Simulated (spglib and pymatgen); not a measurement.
**LaTm(Ge₂Ir)₂ in Immm**

Space group Immm (No. 71); a = 4.3398 Å, b = 8.8560 Å, c = 16.1859 Å, α = β = γ = 90.00°

```json
[
 {"atom": "La", "site": "4g", "symmetry": "m2m", "x": "0.0000", "y": "0.2609", "z": "0.0000"},
 {"atom": "Tm", "site": "4j", "symmetry": "mm2", "x": "0.0000", "y": "0.5000", "z": "0.2069"},
 {"atom": "Ge", "site": "8l", "symmetry": "m..", "x": "0.0000", "y": "0.1520", "z": "0.2016"},
 {"atom": "Ge", "site": "4j", "symmetry": "mm2", "x": "0.5000", "y": "0.0000", "z": "0.0785"},
 {"atom": "Ge", "site": "4i", "symmetry": "mm2", "x": "0.0000", "y": "0.0000", "z": "0.4197"},
 {"atom": "Ir", "site": "8l", "symmetry": "m..", "x": "0.0000", "y": "0.2528", "z": "0.3508"}
]
```

Problem. Do the factor-group analysis of the Γ-point phonons.

Solution. Point group mmm, 16 atoms in the primitive cell, 48 modes. Γ = 8Ag + 3B1g + 5B2g + 8B3g + 2Au + 8B1u + 8B2u + 6B3u. Acoustic: B1u + B2u + B3u. IR active: 7B1u + 7B2u + 5B3u. Raman active: 8Ag + 3B1g + 5B2g + 8B3g. Silent: 2Au. (Labels as in phonopy's character tables, standard setting.)

Structure: Materials Project mp-16965, relaxed with DFT. Analysis: spglib and pymatgen, 0.01 Å.
